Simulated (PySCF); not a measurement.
Gas-phase reaction: AlCH₃ + C₄H₁₀ (isobutane) = AlH(CH₃)₂ + 3 CH₂

Method: PySCF energies plus ideal-gas RRHO corrections (1 bar). † marks an energy on the PBE0/def2-TZVP geometry and frequencies; other levels use their own. 6-31G* has spherical d functions here. Open shells (unrestricted): CH₂ (multiplicity 3); the rest are closed-shell singlets. B3LYP is the form with VWN-RPA correlation. AlCH₃, AlH(CH₃)₂: computed as isolated molecules; such fragments, hydroxides, amides, oligomers or adducts are transient or little studied in the gas.

HF/def2-TZVP† gives ΔH°(298 K) = 707 kJ.

Task: What do B3LYP/6-31G*, ωB97M-V/def2-TZVP†, PBE/def2-TZVP† give?

Result: B3LYP/6-31G*: 1135 kJ; ωB97M-V/def2-TZVP†: 1138 kJ; PBE/def2-TZVP†: 1133 kJ. For scale, ΔH°(298 K) is 707 kJ at this level, 1138 kJ at ωB97M-V/def2-TZVP†, and runs from 707 to 1332 kJ over the 17 levels computed.
